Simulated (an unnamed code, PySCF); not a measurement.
Gas-phase reaction (SMILES): CC(C)O [propan-2-ol] -> [CH2]C(C)O + H atom; the C-H bond at the site shown breaks (other sites are not compared here).

Structures are relaxed separately at B3LYP-D3(BJ)/def2-TZVP in the unnamed code, one conformer each, not searched for the lowest. Cores are frozen in the correlated levels unless marked. Open shells are spin-unrestricted. Spin-orbit coupling is left out. No relativistic terms. Basis-set limits of correlation are two-point, X^-3; Hartree-Fock from the larger set. [CCSD(T)-MP2]/basis is that difference in the basis named. Thermal terms are rigid-rotor harmonic-oscillator values from B3LYP-D3(BJ) frequencies (PySCF) at 298.15 K and 1 atm. 1 Eh = 627.5095 kcal/mol. Atoms have translation alone. Electronic entropy comes from spin alone.

```
species     E, RI-MP2/CBS(cc-pVTZ,cc-pVQZ)+[CCSD(T)-MP2]/cc-pVDZ (unnamed code) (Eh)  E, B3LYP-D3(BJ)/def2-TZVPD (unnamed code + dftd3) (Eh)  H - E (Eh)  G - E (Eh)
----------  ------------------------------------------------------------------  ------------------------------------------------  ----------  ----------
CC(C)O                                                              -194.14475                                        -194.45695     0.11401     0.08020
[CH2]C(C)O                                                          -193.46665                                        -193.78208     0.09927     0.06400
H atom                                                                -0.49995                                          -0.50215     0.00236    -0.01065
```

**Question.** Work out ΔE and ΔH, ΔG, ΔS and the equilibrium constant at 298.15 K at the first level, then ΔH at the second.

**Answer.** 
1. ΔE = [(-193.46665) + (-0.49995)] - [(-194.14475)] = 0.17815 Eh = 111.8 kcal/mol at RI-MP2/CBS(cc-pVTZ,cc-pVQZ)+[CCSD(T)-MP2]/cc-pVDZ.
2. The terms H - E add up to -0.01238 Eh, so ΔH = (0.17815 + (-0.01238))×627.5095 = 104.0 kcal/mol.
3. The terms G - E add up to -0.02685 Eh, so ΔG = 94.9 kcal/mol, and ΔS = (-0.01238 - (-0.02685))×627509.5/298.15 = 30.5 cal/(mol K).
4. log10 K = -ΔG/(RT ln 10) = -69.6, with RT ln 10 = 1.3642 kcal/mol.
5. With ΔH and ΔS taken as constant, ΔG changes sign near ΔH/ΔS = 3410 K, a rough figure that leaves out heat capacities.
6. At B3LYP-D3(BJ)/def2-TZVPD the same steps give ΔE = 108.4 and ΔH = 100.6 kcal/mol, a shift of -3.4 from the first level.
7. These values are not checked against measurement here, since the tables used lack a sound gas-phase enthalpy of formation for at least one species.
